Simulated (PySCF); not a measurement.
Isomers of C2H5B. Isolated molecules, 0 K electronic values unless said otherwise. One relaxed conformer stands for each flexible species; it need not be the lowest. Strings in code marks are SMILES.

The S1 excitation (TDA) from two functionals at the same geometries (PBE0-D4/def2-TZVP), both in PySCF: PBE-D3(BJ)/def2-TZVP and B3LYP-D3(BJ)/def2-TZVP. B3LYP has the VWN-RPA correlation part, as in Gaussian. Excitations are Tamm–Dancoff values on a coarser integration grid. The basis has no diffuse functions, so Rydberg states are missing or too high.

```json
[
 {"species": "`B1CC1`", "PBE-D3(BJ)/def2-TZVP (eV)": "3.98", "B3LYP-D3(BJ)/def2-TZVP (eV)": "4.13"},
 {"species": "`[H]/B=C/C`", "PBE-D3(BJ)/def2-TZVP (eV)": "2.89", "B3LYP-D3(BJ)/def2-TZVP (eV)": "2.92"},
 {"species": "`BC=C`", "PBE-D3(BJ)/def2-TZVP (eV)": "4.74", "B3LYP-D3(BJ)/def2-TZVP (eV)": "5.28"},
 {"species": "`C=BC`", "PBE-D3(BJ)/def2-TZVP (eV)": "3.44", "B3LYP-D3(BJ)/def2-TZVP (eV)": "3.48"}
]
```

Over these rows, drawn at random from the members with no instability flagged (it was tested for open shells, ions and some series alone), PBE minus B3LYP-D3(BJ): mean -0.19 eV, from -0.55 eV to -0.03 eV.
